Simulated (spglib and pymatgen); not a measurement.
A powder of BaZnCO3F2 is hexagonal.

Simulated powder pattern, Mo Kα, λ = 0.71073 Å (kinematic, ideal powder, no thermal factors, no anomalous dispersion; the 18 strongest lines at most, above 1 %, up to 2θ = 45°):

| 2θ (°) | I/Imax (%) |
|---|---|
| 9.57 | 17 |
| 10.38 | 13 |
| 12.51 | 100 |
| 16.13 | 27 |
| 16.61 | 54 |
| 18.48 | 14 |
| 18.78 | 9.6 |
| 19.63 | 9.8 |
| 20.85 | 29 |
| 23.23 | 34 |
| 26.16 | 17 |
| 26.77 | 22 |
| 28.98 | 13 |
| 31.15 | 11 |
| 33.34 | 13 |
| 35.50 | 11 |
| 35.97 | 10 |
| 37.47 | 8.3 |

Task: What lattice and cell parameters give these lines?

Result: Centring P, a = b = 4.920 Å, c = 10.134 Å, α = β = 90.00°, γ = 120.00°. Lines: 9.57° (1 0 -1 0), 10.38° (1 0 -1 1), 12.51° (1 0 -1 2), 16.13° (0004), 16.61° (1 1 -2 0), 18.48° (1 1 -2 2), 18.78° (1 0 -1 4), 19.63° (2 0 -2 1), 20.85° (2 0 -2 2), 23.23° (1 1 -2 4), 26.16° (1 0 -1 6), 26.77° (2 1 -3 2)+(1 2 -3 2), 28.98° (3 0 -3 0), 31.15° (2 0 -2 6), 33.34° (3 0 -3 4), 35.50° (2 1 -3 6)+(1 2 -3 6), 35.97° (3 1 -4 2)+(1 3 -4 2), 37.47° (2 2 -4 4). The structure behind the pattern has space group P6₃/m (No. 176); the lines alone need not fix it.

The structure is the DFT-relaxed one (GGA, GGA+U or r2SCAN) of Materials Project entry mp-11166. Worked out with spglib and pymatgen to 0.01 Å.
